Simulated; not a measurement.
## Y2NOF MXene monolayer in a perpendicular field

Wanted: the out-of-plane response of the Y2NOF MXene monolayer. A positive field points along +c.

Program: an electronic-structure code. Level of theory: plane-wave DFT, PBE-D3(BJ), built-in PAW. Results are calculated unless marked as measured.

Most raw output is cut from this account.

### 1. The structure

The cell holds 5 atoms: 1 F, 2 Y, 1 N and 1 O. Cell: a = 3.406 Å, b = 3.406 Å, c = 41.364 Å, α = 90.0°, β = 90.0°, γ = 120.0°. Vacuum lies along c.

### 2. Relaxation

The starting cell is a guess, so the in-plane lattice and the atoms are relaxed first, with the slab cut off from its images along the normal.

File input.yaml:

```yaml
crystal:
  lattice:
    - [3.40626, 0.0, 0.0]
    - [-1.70313, 2.9499076919, 0.0]
    - [0.0, 0.0, 41.3643051497]
  atoms:
    - { symbol: F, position: [0.3333333333, 0.6666666667, 0.4375753427] }
    - { symbol: "Y", position: [0.6666666667, 0.3333333333, 0.4654648697] }
    - { symbol: "N", position: [0.0, 0.0, 0.4979571222] }
    - { symbol: "Y", position: [0.3333333333, 0.6666666667, 0.5304493747] }
    - { symbol: O, position: [0.6666666667, 0.3333333333, 0.5624246573] }
  periodic: [true, true, false]
kpoints:
  mp_grid: { grid: [12, 12, 1] }
hamiltonian:
  xc: pbe
  dispersion: d3bj
scf:
  occupations: { method: fermi_dirac, width: 0.05 }
  convergence: { dr2_threshold: 1.0e-09 }
relax:
  f_tol: 0.004
  max_steps: 90
  cell: {}
output:
  write_potential: true
  write_density: true
  volumetric_format: npy
```

On the command line:

```sh
dft run input.yaml --threads 2 --pin off --max-ram 3072MiB --backend cpu --events-out ev --progress --plain --runs-dir out
```

Run time: 2.7 min. Hardware: 2 threads of Intel Xeon Platinum 8488C (Sapphire Rapids), shared host; peak memory 0.67 GiB.

Step by step:

| step | energy less that of the first step (eV) | largest force component (eV/Å) | volume (Å³) |
| --- | --- | --- | --- |
| 1 | 0.0000 | 7.0449 | 415.63 |
| 2 | -1.6782 | 2.8163 | 417.52 |
| 3 | -2.0432 | 0.5539 | 427.23 |
| 4 | -2.0837 | 0.3348 | 440.35 |
| 5 | -2.0921 | 0.1015 | 440.20 |
| 6 | -2.0930 | 0.0131 | 440.78 |
| 7 | -2.0930 | 0.0017 | 440.95 |
| 8* | -2.1108 | 0.0007 | 440.95 |
| 9 | -2.1106 | 0.0047 | 442.20 |
| 10 | -2.1106 | 0.0009 | 442.35 |
| 11* | -2.1112 | 0.0009 | 442.35 |

Relaxation steps marked * repeat the geometry before them on a plane-wave basis chosen anew for their cell, so energy and pressure can jump there.

Forces are held to the 6 operations that the run works with; a distortion that breaks them can't arise in this run.

| cell as run | before | after | change |
| --- | --- | --- | --- |
| a (Å) | 3.406 | 3.514 | +3.2 % |
| b (Å) | 3.406 | 3.514 | +3.2 % |

The atoms that moved most (Å, along periodic axes as changes of fractional coordinates times the final cell, across vacuum about the mean position):

| atom | dx | dy | dz | length |
| --- | --- | --- | --- | --- |
| O5 | 0.000 | 0.000 | -0.329 | 0.329 |
| Y4 | 0.000 | 0.000 | 0.269 | 0.269 |
| Y2 | 0.000 | 0.000 | 0.120 | 0.120 |
| N3 | 0.000 | 0.000 | -0.115 | 0.115 |
| F1 | 0.000 | 0.000 | 0.056 | 0.056 |

Final coordinates:

```xyz
5
Lattice="3.5140 0.0000 0.0000 -1.7570 3.0432 0.0000 0.0000 0.0000 41.3643" Properties=species:S:1:pos:R:3
F     0.0000    2.0288   18.1558
Y     1.7570    1.0144   19.3732
N     0.0000    0.0000   20.4828
Y     0.0000    2.0288   22.2104
O     1.7570    1.0144   22.9351
```

This step gave:

* gap on the k-mesh: 3.878 eV

The lattice constant a goes from 3.406 to 3.514 Å.

### 3. Single point, field 0

A sawtooth potential applies the field, turning back in the middle of the vacuum. With the dipole correction the typed value is the field outside the slab. The induced dipole is small, so the SCF threshold is tight.

The cell differs from the one that the last finished run ended in (c 41.364 → 22.779 Å).

File input.yaml:

```yaml
crystal:
  lattice:
    - [3.5140162623, 0.0, 0.0]
    - [-1.7570081312, 3.0432273525, 0.0]
    - [0.0, 0.0, 22.7792564074]
  atoms:
    - { symbol: F, position: [0.3333333333, 0.6666666667, 0.3950963034] }
    - { symbol: "Y", position: [0.6666666667, 0.3333333333, 0.4485401209] }
    - { symbol: "N", position: [0.0, 0.0, 0.4972502819] }
    - { symbol: "Y", position: [0.3333333333, 0.6666666667, 0.5730922739] }
    - { symbol: O, position: [0.6666666667, 0.3333333333, 0.6049036966] }
kpoints:
  mp_grid: { grid: [18, 18, 1] }
  band_path:
    path: [[0, 0, 0], [0.5, 0, 0], [0.33333333, 0.33333333, 0], [0, 0, 0]]
    npoints: 16
hamiltonian:
  xc: pbe
  dispersion: d3bj
scf:
  occupations: { method: fermi_dirac, width: 0.02585 }
  convergence: { dr2_threshold: 1.0e-10 }
efield:
  axis: 3
  dipole_correction: true
  ramp_position: 0.97
  ramp_width: 0.06
  amplitude: 0
output:
  dos: { projected: true, e_range: [-6, 5] }
  write_potential: true
  write_density: true
  volumetric_format: npy
  elf: true
```

Run time: 21 s. Hardware: 2 threads; peak memory 0.61 GiB; 38 s of CPU time.

Numbers from this step:

```yaml
dipole_along_the_normal: -0.05011 e·Å
gap_along_the_path: 3.878 eV
smallest_direct_gap_along_the_path: 3.974 eV
step_between_the_vacuum_levels: 0.8480 eV
ionisation_energy_upper_face: 6.630 eV
electron_affinity_upper_face: 2.752 eV
ionisation_energy_lower_face: 5.782 eV
gap_the_smaller_of_path_and_mesh: 3.878 eV
```

Running mean over a fixed 2.7 Å (it still follows the layers) of the planar mean; the ramp of the sawtooth is left out. The electron's electrostatic potential energy less the Fermi level by z:

| z (Å) | electron's electrostatic potential energy less the Fermi level (eV) |
| --- | --- |
| 3.0 | 3.83 |
| 3.5 | 3.83 |
| 4.0 | 3.83 |
| 4.5 | 3.83 |
| 5.0 | 3.83 |
| 5.5 | 3.82 |
| 6.0 | 3.82 |
| 6.5 | 3.80 |
| 7.0 | 3.67 |
| 7.5 | 2.76 |
| 8.0 | 0.967 |
| 8.5 | -1.42 |
| 9.0 | -4.58 |
| 9.5 | -7.31 |
| 10.0 | -8.97 |
| 10.5 | -8.91 |
| 11.0 | -7.94 |
| 11.5 | -7.43 |
| 12.0 | -7.57 |
| 12.5 | -8.19 |
| 13.0 | -7.80 |
| 13.5 | -6.93 |
| 14.0 | -5.01 |
| 14.5 | -1.86 |
| 15.0 | 1.55 |
| 15.5 | 3.83 |
| 16.0 | 4.52 |
| 16.5 | 4.64 |
| 17.0 | 4.67 |
| 17.5 | 4.67 |
| 18.0 | 4.67 |
| 18.5 | 4.67 |
| 19.0 | 4.67 |
| 19.5 | 4.67 |

The density of states has structure finer than the step of the table below, so its rows give means over 0.25 eV, whole bins alone (the curve runs from -6 to 3.21 eV). Peaks (eV: height): -4.180: 9.29, -3.160: 9.74, -2.880: 18.2, -2.170: 13.2, -2.030: 23.0, 2.330: 5.30, 3.070: 5.88.

Table of density of states by energy, zero at the Fermi level of the run, which the smearing sets inside the gap; means over each step:

| energy (eV) | density of states (states/eV a cell) |
| --- | --- |
| -4.50 | 0 |
| -4.25 | 4.95 |
| -4.00 | 2.72 |
| -3.75 | 3.08 |
| -3.50 | 4.18 |
| -3.25 | 6.67 |
| -3.00 | 4.04 |
| -2.75 | 5.46 |
| -2.50 | 1.07 |
| -2.25 | 5.65 |
| -2.00 | 9.64 |
| -1.75 | 0 |
| -1.50 | 0 |
| -1.25 | 0 |
| -1.00 | 0 |
| -0.75 | 0 |
| -0.50 | 0 |
| -0.25 | 0 |
| 0.00 | 0 |
| 0.25 | 0 |
| 0.50 | 0 |
| 0.75 | 0 |
| 1.00 | 0 |
| 1.25 | 0 |
| 1.50 | 0 |
| 1.75 | 0 |
| 2.00 | 2.41 |
| 2.25 | 3.80 |
| 2.50 | 1.32 |
| 2.75 | 1.52 |
| 3.00 | 3.58 |

Projected DOS per atom over height of the atomic layer and energy from the Fermi level. Layers: F Y N Y O from below.

Ten even steps from '_' (0.0 states/eV) to '@' (5.2 states/eV), each cell a mean:
```
__--__..__
__..______
__==__..__
__________
__________
__________
__________
__________
__________
__________
__________
__________
__::@@__--
____..____
__..--..::
____....##
______..--
______::==
__________
__________
__________
__________
```
Columns: height of the atomic layer (Å) from 9 to 13.8 (not evenly spaced); rows upwards: energy from the Fermi level (eV) from -5.96 to 3.13.

Electronic bands along the path, in eV, zero at the Fermi level of the run, which the smearing sets inside the gap:

| point | band 17 | band 18 | band 19 | band 20 | band 21 | band 22 | band 23 | band 24 |
| --- | --- | --- | --- | --- | --- | --- | --- | --- |
| Γ | -3.91 | -2.42 | -1.98 | -1.98 | 2.15 | 3.05 | 3.05 | 3.39 |
| halfway | -3.45 | -2.75 | -2.08 | -2.03 | 2.13 | 3.14 | 3.53 | 3.79 |
| M | -2.93 | -2.79 | -2.25 | -2.05 | 1.92 | 3.93 | 4.40 | 4.59 |
| halfway | -3.05 | -2.87 | -2.28 | -1.99 | 2.21 | 3.60 | 3.92 | 4.25 |
| K | -3.33 | -2.79 | -2.38 | -1.96 | 2.83 | 3.07 | 3.29 | 4.14 |
| halfway | -3.32 | -2.78 | -2.19 | -1.97 | 2.41 | 2.72 | 3.69 | 4.12 |
| Γ | -3.91 | -2.42 | -1.98 | -1.98 | 2.15 | 3.05 | 3.05 | 3.39 |

Valence density in the ca plane at fractional y = 0.333, with atoms of Y and O within 0.2 Å of it. It is the smooth field of the valence electrons, not physical close to the nuclei.

Ten steps, logarithmic in the rise over the least value, from '0' (0.0 e/Å³) to '9' (6.8 e/Å³), each cell a mean:
```
00000000000000000001124554322123454310000000
00000000000000000000147887421124687521000000
00000000000000000000258888521125899731000000
00000000000000000000257887521124799631000000
00000000000000000000136776321123566420000000
00000000000000000001223443332223333210000000
00000000000000000012222223333234321100000000
00000000000000000012322223333334421000000000
00000000000000000011222233332233332100000000
```
Columns run along c (16.0 Å, from fractional 0.07 to 0.77 of the cell), rows up along a (3.5 Å). Atoms in or near the plane, at fractional coordinates: Y at (0.45, 0.67), O at (0.60, 0.67).

Electrostatic potential energy in the ca plane at fractional y = 0.333, with atoms of Y and O within 0.2 Å of it. With pseudopotentials it is smooth inside the atoms' cores, unlike the true potential.

Ten even steps from '0' (-46 eV) to '9' (5 eV), each cell a mean:
```
99999999998754578998888899999999999999999999
99999999987300037899984369999999999999999999
99999999986100016899960028999999999999999999
99999999987200027899971038999999999999999999
99999999988521258999987689999999999999999999
99999999998876789998888899999999999999999999
99999999999988899998767899999999999999999999
99999999999999999988767899999999999999999999
99999999999888889998778899999999999999999999
```
Columns run along c (16.0 Å, from fractional 0.24 to 0.94 of the cell; values clipped at the 3rd and 97th percentile), rows up along a (3.5 Å). Atoms in or near the plane, at fractional coordinates: Y at (0.45, 0.67), O at (0.60, 0.67).

ELF in the ca plane at fractional y = 0.333, with atoms of Y and O within 0.2 Å of it. It is the smooth field of the valence electrons, not physical close to the nuclei.

Values, 5 rows by 16 columns, each cell a mean:
```
0.00 0.00 0.00 0.00 0.00 0.03 0.14 0.68 0.36 0.13 0.36 0.71 0.39 0.04 0.00 0.00
0.00 0.00 0.00 0.00 0.00 0.00 0.31 0.68 0.62 0.08 0.65 0.63 0.52 0.07 0.00 0.00
0.00 0.00 0.00 0.00 0.00 0.03 0.15 0.70 0.38 0.12 0.39 0.73 0.40 0.05 0.00 0.00
0.00 0.00 0.00 0.00 0.01 0.16 0.32 0.11 0.46 0.31 0.23 0.14 0.08 0.01 0.00 0.00
0.00 0.00 0.00 0.00 0.01 0.17 0.34 0.10 0.49 0.32 0.25 0.12 0.07 0.01 0.00 0.00
```
Columns run along c (16.0 Å, from fractional 0.12 to 0.82 of the cell), rows up along a (3.5 Å). Atoms in or near the plane, at fractional coordinates: Y at (0.45, 0.67), O at (0.60, 0.67).

The gap is 3.88 eV, with the valence edge 6.63 eV and the conduction edge 2.75 eV under the upper vacuum level.

### 4. Atoms held, field 0.1 V/Å

Changes to input.yaml since step 3:

```diff
@@ -27,5 +27,4 @@
   ramp_width: 0.06
-  amplitude: 0
+  amplitude: 0.1
 output:
-  dos: { projected: true, e_range: [-6, 5] }
   write_potential: true
@@ -33,2 +32 @@
   volumetric_format: npy
-  elf: true
```

Wall time 17 s (2 threads); peak memory 0.61 GiB; 34 s of CPU time.

The dipole is -0.0203 e·Å, 0.0299 e·Å from its value without field, and the gap 3.858 eV.

### 5. Single point, field -0.1 V/Å

Changes to input.yaml since step 4:

```diff
@@ -27,3 +27,3 @@
   ramp_width: 0.06
-  amplitude: 0.1
+  amplitude: -0.1
 output:
```

The job ended after 17 s (2 threads; peak memory 0.6 GiB; 33 s of CPU time).

The dipole is -0.0800 e·Å, -0.0299 e·Å from its value without field, and the gap 3.898 eV.

### 6. Response, atoms held

This step: plane-wave DFT, PBE-D3(BJ), built-in PAW; response to a field along the normal, atoms held.

The dipoles give the slope, and the difference of two potentials shows where the field is screened.

Numbers from this step:

```yaml
equivalent_conductor_thickness_p_eps_0ae: 5.054 Å
distance_between_the_outer_atoms: 4.779 Å
```

Dipole of the cell against applied field:

| applied field (V/Å) | dipole of the cell (e·Å) |
| --- | --- |
| -0.1000 | -0.0800 |
| 0.0000 | -0.0501 |
| 0.1000 | -0.0203 |

Local field over the applied field, running mean. From the potentials at -0.1 and 0.1 V/Å; running mean over 2.5 Å. The local field over applied field by z:

z (Å), local field over applied field and a bar from the least value:
```
     4.13      1.000 ##############################
     4.56      1.000 ##############################
     4.98      1.000 ##############################
     5.27      0.999 ##############################
     5.69      0.998 ##############################
     6.12      0.993 ##############################
     6.55      0.980 #############################
     6.83      0.962 #############################
     7.26      0.910 ###########################
     7.69      0.828 ########################
     8.12      0.730 ####################
     8.40      0.656 ##################
     8.83      0.540 ##############
     9.25      0.419 #########
     9.68      0.312 ######
     9.97      0.258 ####
    10.39      0.196 ##
    10.82      0.159 
    11.25      0.151 
    11.53      0.154 
    11.96      0.160 
    12.39      0.169 #
    12.81      0.193 #
    13.10      0.220 ##
    13.53      0.279 #####
    13.95      0.367 ########
    14.38      0.488 ############
    14.66      0.582 ###############
    15.09      0.717 ####################
    15.52      0.834 ########################
    15.95      0.919 ###########################
    16.23      0.953 ############################
    16.66      0.980 #############################
    17.08      0.992 ##############################
    17.51      0.997 ##############################
    17.80      0.999 ##############################
    18.22      0.999 ##############################
    18.65      1.000 ##############################
```

The induced electron density oscillates, so the rows of the table below give means over windows of 0.5 Å about each position, cut where the curve ends. Its maxima inside the range that stand out by 2 % of the span (Å: e/Å³ per V/Å): 8.40: 0.00281, 9.11: 0.00175, 10.25: 0.00144, 11.39: 1.9e-4, 12.81: 0.00130, 13.95: -0.00123. Its minima: 8.83: 9.2e-4, 9.54: 7.4e-4, 11.10: -4.1e-4, 11.96: -0.00158, 13.67: -0.00176, 14.52: -0.00334.

Electrons, planar mean, per unit field. Induced electron density against z; means over each step:

| z (Å) | induced electron density (e/Å³ per V/Å) |
| --- | --- |
| 4.5 | 4.6e-7 |
| 5.0 | 1.6e-6 |
| 5.5 | 6.0e-6 |
| 6.0 | 2.1e-5 |
| 6.5 | 7.8e-5 |
| 7.0 | 2.6e-4 |
| 7.5 | 8.0e-4 |
| 8.0 | 0.00195 |
| 8.5 | 0.00231 |
| 9.0 | 0.00138 |
| 9.5 | 9.7e-4 |
| 10.0 | 0.00123 |
| 10.5 | 1.0e-3 |
| 11.0 | -1.1e-4 |
| 11.5 | -2.0e-4 |
| 12.0 | -0.00133 |
| 12.5 | 2.6e-4 |
| 13.0 | 0.00104 |
| 13.5 | -0.00103 |
| 14.0 | -0.00170 |
| 14.5 | -0.00312 |
| 15.0 | -0.00223 |
| 15.5 | -0.00100 |
| 16.0 | -3.8e-4 |
| 16.5 | -1.3e-4 |
| 17.0 | -4.2e-5 |
| 17.5 | -1.2e-5 |
| 18.0 | -3.6e-6 |
| 18.5 | -1.1e-6 |

The smaller of the gaps on the path and on the k-mesh, counted as 0 under 0.03 eV; in a wide-gap layer a fall can come from a state in the tilted vacuum. Gap against applied field:

| applied field (V/Å) | gap (eV) |
| --- | --- |
| -0.1000 | 3.90 |
| 0.0000 | 3.88 |
| 0.1000 | 3.86 |

By hand: between -0.1 and 0.1 V/Å the dipole changes by 0.05974 e·Å, a slope of 0.2987 e·Å²/V. A perfect conductor of thickness t has p = ε₀AEt, so t = 180.95 × 0.2987 / 10.694 = 5.05 Å (e/ε₀ = 180.95 V·Å, A in Å²).

The induced dipole is that of a conductor 5.05 Å thick.

### 7. Summary of results

- gap without field: 3.88 eV
- ionisation energy, upper face: 6.63 eV
- electron affinity, upper face: 2.75 eV
- step between the vacuum levels: 0.848 eV
- equivalent conductor thickness, atoms held: 5.05 Å

**Reading.** The induced dipole equals that of a perfect conductor 5.05 Å thick, while the outer atoms lie 4.78 Å apart; an out-of-plane ε follows only once a thickness t is chosen, by 1 − 1/ε = 5.05 Å / t. The two faces differ: the vacuum level above lies 0.85 eV higher than the one below. The gap goes from 3.88 eV to 3.90 eV at -0.1 V/Å. Semilocal functionals give gaps that are too small, and excitons are not included. Spin-orbit coupling is left out. The MXene's terminations sit over the metal atoms of its far layer; the site over carbon or nitrogen, which some compounds prefer, was not run.

[Logs are printed without paths, hosts, clocks, repeated set-up lines and the standing remarks that a program may print on its own settings, such as how far it seeks lower states.]

[Hosts, paths, dates, database ids (printed as entryN), source tags and the programs' standing remarks are cut or masked in the printed files.]

[Maps of the electrostatic potential energy from the program leave out the sawtooth potential of an applied field or a dipole correction, so their vacuum need not be flat; planar profiles and work functions include it.]

[The density of states shown here was stored with 400 of the rows of the run's finer table, so its peaks can read low, often by over a quarter, or be missed, and its means over a window can be off by a tenth or more.]
